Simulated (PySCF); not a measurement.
Gas-phase reaction: 3 CF2 + 3 C3H6 (propylene) ⇌ 3 CH3CHF2 + C6H6

Computed with PySCF (xtb for GFN2) and rigid-rotor harmonic-oscillator thermochemistry at 1 bar. † marks an energy on the PBE0/def2-TZVP geometry and frequencies; other levels use their own. 6-31G* has spherical d functions here. All species are closed-shell singlets. B3LYP is the form with VWN-RPA correlation. The harmonic model lacks anharmonicity and excited electronic states, which grow with temperature; levels with a mode under 35 cm⁻¹ are left out. Internal rotation in C3H6 (propylene), CH3CHF2 is treated as a harmonic vibration of one conformer, which makes the entropy rough.

ΔH° and ΔS° at 298 K: B3LYP/6-31G* -911 kJ, -406 J/K; B3LYP/def2-TZVP† -880 kJ, -404 J/K; BLYP/def2-TZVP† -820 kJ, -404 J/K; GFN2-xTB -1190 kJ, -398 J/K.

Q: With the heat capacities included, give log10 K (1 bar) at 500, 600, 1200, 1600, 2500 K from B3LYP/6-31G*, B3LYP/def2-TZVP†, BLYP/def2-TZVP†, GFN2-xTB.

A: 
```json
[
 {"T (K)": "500", "B3LYP/6-31G*": "73.8", "B3LYP/def2-TZVP†": "70.8", "BLYP/def2-TZVP†": "64.5", "GFN2-xTB": "103.5"},
 {"T (K)": "600", "B3LYP/6-31G*": "57.9", "B3LYP/def2-TZVP†": "55.4", "BLYP/def2-TZVP†": "50.2", "GFN2-xTB": "82.7"},
 {"T (K)": "1200", "B3LYP/6-31G*": "18.3", "B3LYP/def2-TZVP†": "17.2", "BLYP/def2-TZVP†": "14.5", "GFN2-xTB": "31.1"},
 {"T (K)": "1600", "B3LYP/6-31G*": "8.5", "B3LYP/def2-TZVP†": "7.7", "BLYP/def2-TZVP†": "5.7", "GFN2-xTB": "18.4"},
 {"T (K)": "2500", "B3LYP/6-31G*": "-1.8", "B3LYP/def2-TZVP†": "-2.3", "BLYP/def2-TZVP†": "-3.5", "GFN2-xTB": "4.9"}
]
```
